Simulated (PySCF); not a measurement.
Gas-phase reaction: Ge(CH3)4 + 3 C2H5F → GeHF3 + 2 C3H8 + C4H10 (n-butane)

Computed with PySCF and rigid-rotor harmonic-oscillator thermochemistry at 1 bar. † marks an energy on the PBE0/def2-TZVP geometry and frequencies; other levels use their own. All species are closed-shell singlets. B3LYP is the form with VWN-RPA correlation. Ge: all electrons, no relativistic terms. GeHF3: computed as isolated molecules; such fragments, hydroxides, amides, oligomers or adducts are transient or little studied in the gas.

PBE0/def2-SVP† gives ΔH°(298 K) = -282 kJ.

**Question.** What do PBE/def2-SVP, B3LYP/def2-TZVP†, ωB97M-V/def2-TZVP† give?

**Answer.** PBE/def2-SVP: -284 kJ; B3LYP/def2-TZVP†: -285 kJ; ωB97M-V/def2-TZVP†: -287 kJ. For scale, ΔH°(298 K) is -282 kJ at this level, -287 kJ at ωB97M-V/def2-TZVP†, and runs from -407 to -274 kJ over the 18 levels computed.
